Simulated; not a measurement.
## One base run on Ga2S3 (P1, 10 atoms in the cell) and variants with one or two settings moved

```
CELL_PARAMETERS angstrom
      5.61505    -3.22762     0.00000
      5.61505     3.22762     0.00000
     -3.63457     0.00000     6.04491
ATOMIC_POSITIONS crystal
  Ga 0.74023 0.87590 0.39052
  Ga 0.85719 0.73092 0.89716
  Ga 0.34754 0.56316 0.36681
  Ga 0.56157 0.34788 0.86976
  S  0.75795 0.58684 0.50277
  S  0.56496 0.74296 0.98816
  S  0.42244 0.20910 0.48822
  S  0.24995 0.40403 0.98399
  S  0.90954 0.09817 0.02009
  S  0.06663 0.91904 0.49450
```

Base run A: PBE0, default PAW files made with PBE, self-consistent single point.

Its settings: basis.ecutwfc = 420 eV; kpoints.mp_grid.grid = 2 2 2; kpoints.mp_grid.shift = 0.5 0.5 0.5; hamiltonian.xc = pbe0; hamiltonian.pseudopotentials = {kind: paw} (the program's default PAW files); scf.occupations.method = fixed.

The starting cell comes from a database of computed structures (which also holds hypothetical and non-ambient phases and stackings), without a prior relaxation at this level. Its atoms were displaced at random from the sites of space group no. 9. In the base run, forces exceed 1 eV/Å. The program's pressure includes its estimate of the finite-basis (Pulay) stress. The shifted mesh does not hold Γ, so a gap read on it misses any band edge there.

ΔF is the free energy per atom less that of run A. A dash stands where there is no value to compare (another energy zero or no entropy term, no result, no spin, no clean gap, or a mesh too coarse for one). Absolute energies have different zeros for different potentials, functionals, Hubbard and dispersion terms and are not compared across them.

Run A gave: pressure (GPa) 1.68; largest force (eV/Å) 3.210; gap on the mesh (eV) 4.346; k-points 4.

Runs:
- B: hamiltonian.xc: pbe0 → pbesol [PBEsol]
- C: hamiltonian.xc: pbe0 → hse06 [HSE06]
- D: kpoints.mp_grid.grid: 2 2 2 → 3 3 2
- E: scf.convergence.dr2_threshold: default (1e-07 eV) → 1e-10 eV
- F: scf.mixing.algorithm: default (the program chose MSR1) → anderson; scf.mixing.beta: default → 0.5
- G: scf.mixing.preconditioner: default (the program chose none) → local_kerker

What does run D change against A?

The free energy stays essentially unchanged (within 1 meV/atom), the pressure hardly changes (1.68 to 1.67 GPa), the largest force goes from 3.210 to 3.199 eV/Å and the gap on the mesh hardly changes (4.346 to 4.344 eV).

What does run C change against A?

The pressure goes from 1.68 to 1.88 GPa, the largest force moves little (3.210 to 3.212 eV/Å) and the gap on the mesh goes from 4.346 to 3.620 eV.

What does run B change against A?

The pressure goes from 1.68 to 0.97 GPa, the largest force goes from 3.210 to 3.124 eV/Å and the gap on the mesh goes from 4.346 to 2.445 eV.

| run | ΔF (meV/atom) | pressure (GPa) | largest force (eV/Å) | gap on the mesh (eV) | k-points |
|---|---|---|---|---|---|
| A | 0.00 | 1.68 | 3.210 | 4.346 | 4 |
| B | – | 0.97 | 3.124 | 2.445 | 4 |
| C | – | 1.88 | 3.212 | 3.620 | 4 |
| D | 0.35 | 1.67 | 3.199 | 4.344 | 9 |
| E | 0.00 | 1.68 | 3.210 | 4.346 | 4 |
| F | 0.00 | 1.68 | 3.210 | 4.346 | 4 |
| G | 0.00 | 1.68 | 3.210 | 4.346 | 4 |

Keys are those of the program.
